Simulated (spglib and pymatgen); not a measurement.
Eu(AlS₂)₂ structure problem

This cell was written in a non-standard basis with a shifted origin.

```
Eu(AlS2)2
1.0
    2.96647    -5.20818     0.00000
    0.00000    10.41637    10.46121
   -2.96647     5.20818    10.46121
Al Eu S
4 2 8
Direct
  0.42235   0.12765   0.54775
  0.92461   0.12991   0.04549
  0.90281   0.65171   0.02369
  0.40055   0.64945   0.52595
  0.91258   0.38968   0.03572
  0.41258   0.38968   0.53572
  0.48311   0.53567   0.13973
  0.99940   0.38968   0.62254
  0.99940   0.88968   0.62254
  0.51659   0.06915   0.10625
  0.84205   0.24369   0.43171
  0.32576   0.38968   0.94890
  0.80857   0.71021   0.46519
  0.32576   0.88968   0.94890
```

### Question
What is the symmetry of this crystal? Give space group, standard cell and sites.

### Answer
Orthorhombic, point group mmm, Pearson symbol oS28; the primitive cell holds 14 atoms. Sites, in one of the equivalent choices of origin:

Space group Cccm (No. 66); a = 5.9329 Å, b = 10.4164 Å, c = 10.4612 Å, α = 90.00°, β = 90.00°, γ = 90.00°

```json
[
 {"atom": "Eu", "site": "4b", "symmetry": "222", "x": "0.0000", "y": "0.5000", "z": "0.2500"},
 {"atom": "Al", "site": "8l", "symmetry": "..m", "x": "0.0011", "y": "0.2391", "z": "0.5000"},
 {"atom": "S", "site": "8l", "symmetry": "..m", "x": "0.2667", "y": "0.0873", "z": "0.0000"},
 {"atom": "S", "site": "8k", "symmetry": "..2", "x": "0.2500", "y": "0.2500", "z": "0.3368"}
]
```

Coordinates from mp-1103889 of the Materials Project (computed, not measured). Worked out with spglib and pymatgen to 0.01 Å.
